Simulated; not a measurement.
Band structure of Be₁₂Nb (I4/mmm, 13 atoms in the cell).

```
CELL_PARAMETERS angstrom
     -3.62472     3.62472     2.07448
      3.62472    -3.62472     2.07448
      3.62472     3.62472    -2.07448
ATOMIC_POSITIONS crystal
  Be 0.71772 0.50000 0.21772
  Be 0.28228 0.50000 0.78228
  Be 0.50000 0.28228 0.78228
  Be 0.50000 0.71772 0.21772
  Be 0.00000 0.64787 0.64787
  Be 0.00000 0.35213 0.35213
  Be 0.64787 0.00000 0.64787
  Be 0.35213 0.00000 0.35213
  Be 0.00000 0.00000 0.50000
  Be 0.00000 0.50000 0.00000
  Be 0.50000 0.50000 0.50000
  Be 0.50000 0.00000 0.00000
  Nb 0.00000 0.00000 0.00000
```

Method: PBEsol, default PAW files made with PBE (plane waves).

Settings: basis.ecutwfc = 420 eV; kpoints.mp_grid.grid = 6 6 6; kpoints.mp_grid.shift = 0.5 0.5 0.5; hamiltonian.xc = pbesol; hamiltonian.pseudopotentials = {kind: paw} (the program's default PAW files); scf.occupations.method = fermi_dirac; scf.occupations.width = 0.1 eV; kpoints.band_path.npoints = 10.

The starting cell comes from a database of computed structures (which also holds hypothetical and non-ambient phases and stackings), without a prior relaxation at this level. Its lattice was rescaled by a random factor within 2.5 % of one. Spin polarisation is off.

Levels in eV from the Fermi level, bands 15 to 22:
```csv
point,15,16,17,18,19,20,21,22
Γ,-2.65,-2.52,-2.45,-2.45,-1.08,-0.04,1.64,3.11
X,-2.22,-2.07,-1.11,-0.42,-0.03,0.46,0.55,1.06
M,-2.31,-1.97,-1.86,0.82,0.82,2.23,2.23,3.05
Z,-2.12,-1.40,-1.40,-1.35,0.20,1.22,2.44,2.44
P,-3.12,-3.03,-0.65,-0.27,-0.27,0.37,1.49,3.15
N,-2.36,-2.32,-1.89,0.00,0.06,0.97,1.05,2.47
Z1,-2.12,-1.40,-1.40,-1.35,0.20,1.22,2.44,2.44
```

Bands cross the Fermi level along this path, so the cell is metallic at this level.

Keys are those of the program.
